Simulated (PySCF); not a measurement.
# Worked example: oscillator strength and radiative lifetime

Al(AsH2)(H)(OMe) (CH6AlAsO), SMILES C[O][AlH][AsH2].

The structure is a stationary point at ωB97X-D3(BJ)/def2-SVP. The structure was generated by enumeration; whether it is a known compound was not checked. One conformer was computed; it need not be the lowest.

PySCF with TDA-CAM-B3LYP/def2-SVPD puts the first singlet state with f over 0.02 at 5.95 eV (vertical), with the transition dipole (0.315, 0.223, -0.192) in atomic units.

Question: Find the oscillator strength, the wavelength and the radiative lifetime that this transition would have in vacuum if emission retraced absorption.

Answer: 
|μ|² = 0.1858 au, so |μ| = 1.10 D. ΔE = 5.95/27.211 = 0.2187 hartree. f = (2/3) ΔE |μ|² = 0.027 (the program prints 0.027).
λ = 1239.84/5.95 = 208 nm; ν = 47990 cm⁻¹.
Einstein's coefficient A = 0.6670 ν² f s⁻¹ (ν in cm⁻¹) = 4.2e7 s⁻¹, so τ = 1/A = 24 ns. This state is S2; the lower singlet has f = 0.009. The figure is the radiative limit of this one transition; relaxation, internal conversion, crossing to triplets and a medium change what is measured.
